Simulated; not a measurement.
A thermal frame of composition Cu11Sn, cell Cu44Sn4, first heated far above this temperature, then brought to it [in the run: it was liquid]. These are PBE (plane waves, PAW) values and carry that method's errors.

| Item | Result |
|---|---|
| plane-wave cutoff | 420 eV |
| k-points | one point, (1/4, 1/4, 1/4) |
| spin | not polarised; no spin-orbit coupling |

A check of the k-sampling: on the last frame of the same run a denser mesh moved the PBE forces by 0.048 eV/Å rms, the static pressure by 0.09 GPa and the free energy by 0 meV/atom.

```xyz
48
Lattice="8.9751 0.0000 0.0000 0.0000 8.9751 0.0000 0.0000 0.0000 8.9751" Properties=species:S:1:pos:R:3:forces:R:3 pbc="T T T"
Cu    4.8913    0.4362   -0.1460   0.911  -0.393   0.218
Cu   -3.3860    5.1190    5.0009  -0.827   0.680  -0.383
Cu    9.4299    2.4793    6.9508   0.674   0.198  -0.644
Cu    2.9004    4.5568    3.8058   1.063  -0.837  -0.168
Cu    1.0140    8.8910    7.6867  -1.184  -0.189   0.223
Cu    5.0604   11.9577    6.2192   1.317   2.073  -0.578
Cu    7.0797   -0.3255    9.7004   1.183   0.492  -0.550
Cu    6.9244    1.3161    7.2610   0.045  -0.404  -0.384
Cu    8.9759   10.5770    2.5480   0.136  -0.791  -0.617
Cu    2.8744   10.3688    8.6155  -1.068   0.810  -0.314
Cu   -2.2395    7.6259    5.3973   1.399  -0.566   0.379
Cu    4.0515    5.5759   -1.5209  -0.962  -0.881  -0.197
Cu    0.4067    7.7358   10.3353   1.385   0.617  -1.315
Cu    6.5469    3.0119   -4.8005   0.205  -0.690   0.822
Cu   -1.0776    5.7850   10.0625   0.201   0.053  -0.529
Cu    2.5775    7.3823    6.0488  -1.111  -0.505   0.875
Cu    5.5714    6.1867    0.3999  -0.097  -0.574   0.392
Cu    5.2858    7.4054    7.3945   0.255   1.803  -0.618
Cu   10.0548   -2.8001    7.7617  -0.367   0.147   0.028
Cu    7.8698   -3.8189    3.4295  -0.499  -0.357   0.733
Cu    7.2690   -5.3501   -0.6581  -0.146   1.343  -0.549
Cu    1.7882   -3.9132    5.7019  -1.091   0.292   0.366
Cu    1.9725    2.2113    4.1640   1.292   0.028  -0.522
Cu   11.8515   -1.2462    8.6626   0.746   0.927  -0.522
Cu    7.6260    7.2438   -1.1003   0.733  -0.154  -0.086
Cu    7.6758    3.4159    1.7080   0.555  -0.335  -0.039
Cu    7.7806   -1.4294    2.8647  -0.880   0.064   1.323
Cu    4.5194    7.6959   13.9983   0.109   0.610  -1.055
Cu    2.5511    0.8779    6.1152  -1.001   0.368  -0.104
Cu    4.0063   -2.5278    2.9874  -0.187  -0.077   0.664
Cu    5.3593    8.0266    2.0712   1.324  -0.806   0.716
Cu    8.8537    2.8329    4.6243  -0.731   2.104   0.059
Cu    4.7294    0.9069    6.4894   0.487  -2.561  -0.211
Cu    3.4505    9.0588    1.9710  -1.347   0.953  -1.137
Cu    2.9760    3.5473    6.9328  -0.886  -1.425   0.744
Cu    1.0489   -2.8052    3.5734   0.226   0.755  -0.094
Cu    6.5872    0.4781   -5.0283  -0.014   0.093   0.083
Cu    4.9683   12.3790   -0.2805  -0.737  -0.255  -0.071
Cu    4.4489    1.5198    3.8499  -1.153   0.151   1.202
Cu    2.3301    8.6747    3.9314  -0.234  -0.434   0.195
Cu    1.3280    3.6764    8.9424  -0.254  -0.135  -0.520
Cu    1.1244    3.9247   11.2955  -0.757  -0.475   0.556
Cu    8.4580   10.8375    8.9121   1.193  -1.792   2.067
Cu   -3.2523   10.3486    1.9408   0.626   0.969  -1.065
Sn    2.3931    5.8394    1.1193  -0.099  -0.958   0.263
Sn   -3.6649    3.9231    2.3077  -1.677   1.361  -0.437
Sn    8.9300    0.3895    4.9557   0.344  -1.334   0.919
Sn   -1.1449    5.1090    6.2226   0.898   0.034  -0.118
```

Question: At which temperature was this frame sampled?
(A) 1530 K
(B) 900 K
(C) 2600 K
(D) 4420 K

Answer: A, 1530 K. The rms force component is 0.82 eV/Å.
